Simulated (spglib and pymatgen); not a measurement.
## Nd(BRh)4 structure problem

The cell below is in an arbitrary setting: basis, origin, orientation and order of atoms are not standard.

```
CELL_PARAMETERS angstrom
      0.00000     0.00000    -7.55002
     -5.37640     0.00000     7.55002
      0.00000     5.37640     7.55002
ATOMIC_POSITIONS crystal
  B  0.73619 0.76558 0.79615
  B  0.43277 0.43409 0.12764
  B  0.07321 0.10260 0.79615
  B  0.93277 0.26558 0.29615
  B  0.57321 0.93409 0.96466
  B  0.23619 0.93409 0.62764
  B  0.26979 0.60260 0.29615
  B  0.76979 0.43409 0.46466
  Nd 0.25299 0.93409 0.29615
  Nd 0.75299 0.43409 0.79615
  Rh 0.86105 0.18536 0.79615
  Rh 0.64493 0.43409 0.04488
  Rh 0.14747 0.43409 0.54742
  Rh 0.36105 0.93409 0.04742
  Rh 0.14493 0.18282 0.29615
  Rh 0.85851 0.93409 0.54488
  Rh 0.35851 0.68282 0.79615
  Rh 0.64747 0.68536 0.29615
```

Question: Reduce this cell to its standard setting and name the space group.

Answer: Tetragonal, point group 4/mmm, Pearson symbol tP18; the primitive cell holds 18 atoms. Sites, in one of the equivalent choices of origin:

Space group P4₂/nmc, origin choice 1 (No. 137); a = 5.3764 Å, b = 5.3764 Å, c = 7.5500 Å, α = 90.00°, β = 90.00°, γ = 90.00°

| atom | site | symmetry | x | y | z |
|---|---|---|---|---|---|
| Nd | 2a | -4m2 | 0.0000 | 0.0000 | 0.0000 |
| B | 8g | .m. | 0.3315 | 0.0000 | 0.3483 |
| Rh | 8g | .m. | 0.0000 | 0.2487 | 0.3568 |

Coordinates from mp-973480 of the Materials Project (computed, not measured). Analysis: spglib and pymatgen, 0.01 Å.
